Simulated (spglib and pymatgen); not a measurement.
# SrZr₄(AsO₄)₆: one structure

The cell below is in an arbitrary setting: basis, origin, orientation and order of atoms are not standard.

```xyz
35
Lattice="0.0000 10.5939 8.1169 -4.5873 -7.9455 0.0000 -4.5873 -2.6485 16.2339" Properties=species:S:1:pos:R:3 pbc="T T T"
As    -1.7402    -0.1116     2.7385
As    -5.6795    -3.1928    10.8554
As    -6.3783     1.7593    18.9722
As    -0.4610     7.4597     6.8580
As    -4.3495    -0.1408    14.9749
As    -4.4002     4.3785    14.9749
O     -4.3634    -2.0113     7.1590
O     -1.7771     6.2782    10.5544
O     -4.0028     0.6595    13.5032
O     -4.7146     1.5897    18.6714
O     -5.9147     4.7113    21.6201
O     -6.0131     0.0288    15.2757
O     -1.4509     8.0032     8.1413
O     -3.4215     5.7345    15.2759
O     -6.7250     0.9590    20.4441
O     -2.2599     0.5888     4.2103
O     -4.6896    -3.7362     9.5721
O     -7.9711    -7.5007    16.2582
O     -2.7566    -1.4748     9.5720
O     -1.4723     2.1989     6.7630
O     -4.8131    -3.0929    12.3272
O     -7.3063    -4.1160    18.6714
O     -4.3759     3.2494    16.2582
O     -3.8805     3.6781    13.5030
O     -8.5131    -9.7578    14.8799
O     -3.8126     0.7169     6.7630
O     -2.3279     3.5500    10.9504
O     -4.6681     2.0681    10.9502
O     -6.3519    -1.6310    17.6891
O     -6.8020    -7.1631    10.9504
Sr    -3.0702     2.1335     8.8566
Zr    -7.6576    -0.5150    21.5237
Zr    -3.0702     7.4305    16.4349
Zr    -7.6576    -5.8120    17.5123
Zr    -3.0702     2.1334    12.4235
```

Task: Determine the space group and list the independent atoms.

Result: Trigonal, point group -3, Pearson symbol hR35; the primitive cell holds 35 atoms. Sites, in one of the equivalent choices of origin:

Space group R-3, hexagonal axes (No. 148); a = 9.1746 Å, b = 9.1746 Å, c = 24.3508 Å, α = 90.00°, β = 90.00°, γ = 120.00°

```
atom  site  symmetry       x       y       z
----  ----  --------  ------  ------  ------
Sr      3b       -3.  0.0000  0.0000  0.5000
Zr      6c        3.  0.0000  0.0000  0.1445
Zr      6c        3.  0.0000  0.0000  0.3535
As     18f         1  0.0037  0.2862  0.2487
O      18f         1  0.0721  0.2125  0.1960
O      18f         1  0.1944  0.0089  0.3092
O      18f         1  0.2135  0.1450  0.0969
O      18f         1  0.1783  0.1701  0.4140
```

Coordinates from mp-1202083 of the Materials Project (computed, not measured). (spglib and pymatgen; tolerance 0.01 Å.)
